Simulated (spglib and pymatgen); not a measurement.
This cell was written in a non-standard basis with a shifted origin.

```
YCr2Si2C
1.0
    3.96542    -3.96542     0.00000
    0.00000     0.00000     5.25687
   -3.96542     0.00000     0.00000
C Cr Si Y
1 2 2 1
Direct
  0.90731   0.20311   0.85463
  0.40731   0.20311   0.35463
  0.90731   0.20311   0.35463
  0.40731   0.47412   0.85463
  0.40731   0.93210   0.85463
  0.90731   0.70311   0.85463
```

Q: What is the symmetry of this crystal? Give space group, standard cell and sites.

A: Tetragonal, point group 4/mmm, Pearson symbol tP6; the primitive cell holds 6 atoms. Sites, in one of the equivalent choices of origin:

Space group P4/mmm (No. 123); a = 3.965 Å, b = 3.965 Å, c = 5.257 Å, α = 90.00°, β = 90.00°, γ = 90.00°

| atom | site | symmetry | x | y | z |
|---|---|---|---|---|---|
| Y | 1b | 4/mmm | 0.0000 | 0.0000 | 0.5000 |
| Cr | 2f | mmm. | 0.0000 | 0.5000 | 0.0000 |
| Si | 2h | 4mm | 0.5000 | 0.5000 | 0.2710 |
| C | 1a | 4/mmm | 0.0000 | 0.0000 | 0.0000 |

Coordinates from mp-1206170 of the Materials Project (computed, not measured). Worked out with spglib and pymatgen to 0.01 Å.
